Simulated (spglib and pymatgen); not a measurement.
**Yb$_{5}$(Co$_{2}$Ge$_{5}$)$_{2}$: a form to analyse**

A powder of Yb5(Co2Ge5)2 is tetragonal.

Simulated powder pattern, Co Kα, λ = 1.79026 Å (kinematic, ideal powder, no thermal factors, no anomalous dispersion; the 18 strongest lines at most, above 1 %, up to 2θ = 90°):

| 2θ (°) | I/Imax (%) |
|---|---|
| 25.64 | 12 |
| 27.06 | 14 |
| 38.54 | 60 |
| 41.18 | 36 |
| 41.94 | 34 |
| 42.03 | 36 |
| 42.87 | 100 |
| 44.50 | 25 |
| 49.80 | 11 |
| 50.15 | 45 |
| 50.54 | 20 |
| 53.41 | 15 |
| 67.16 | 22 |
| 67.38 | 18 |
| 73.96 | 13 |
| 82.98 | 14 |
| 88.64 | 12 |
| 89.17 | 14 |

Q: What lattice and cell parameters give these lines?

A: Centring P, a = 12.755 Å, b = 12.755 Å, c = 4.224 Å, α = 90.00°, β = 90.00°, γ = 90.00°. Lines: 25.64° (310), 27.06° (111), 38.54° (321), 41.18° (401), 41.94° (510), 42.03° (411), 42.87° (331), 44.50° (421), 49.80° (600), 50.15° (002), 50.54° (610), 53.41° (540), 67.16° (721), 67.38° (512), 73.96° (612), 82.98° (841), 88.64° (931), 89.17° (333). The structure behind the pattern has space group P4/mbm (No. 127); the lines alone need not fix it.

Structure: Materials Project mp-1202795, relaxed with DFT. Analysis: spglib and pymatgen, 0.01 Å.
